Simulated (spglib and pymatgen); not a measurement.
```cif
data_Cr6I18
_chemical_formula_sum 'Cr6 I18'
_space_group_name_H-M_alt 'P3112'
_space_group_IT_number 151
_space_group_name_Hall 'P 31 2 (0 0 4)'
_cell_length_a 6.96855
_cell_length_b 6.96855
_cell_length_c 20.75586
_cell_angle_alpha 90.000
_cell_angle_beta 90.000
_cell_angle_gamma 120.000
loop_
_atom_site_label
_atom_site_type_symbol
_atom_site_symmetry_multiplicity
_atom_site_Wyckoff_symbol
_atom_site_fract_x
_atom_site_fract_y
_atom_site_fract_z
_atom_site_occupancy
Cr1 Cr 3 a 0.22105 0.11052 0.00000 1
Cr2 Cr 3 a 0.55479 0.77740 0.00000 1
I1 I 6 c 0.20092 0.08868 0.25820 1
I2 I 6 c 0.19999 0.44417 0.40866 1
I3 I 6 c 0.53183 0.44391 0.07565 1
```

Task: What layers does a cut along (001) meet, and what is the surface unit cell?

Result: Surface mesh 6.969 Å × 6.969 Å, angle 120.0°, area 42.05 Å². The stacking repeats (up to a lateral shift) every 20.756 Å. Layers (atoms within 0.1 Å grouped), per mesh:

```csv
layer,height (Å),atoms,gap to next (Å)
1,0.01,I3,1.56
2,1.57,Cr2,1.56
3,3.13,I3,3.79
4,6.92,I3,1.56
5,8.49,Cr2,1.56
6,10.05,I3,3.79
7,13.84,I3,1.56
8,15.41,Cr2,1.56
9,16.97,I3,3.79
```

Coordinates from mp-1213805 of the Materials Project (computed, not measured). Analysis: spglib and pymatgen, 0.01 Å.
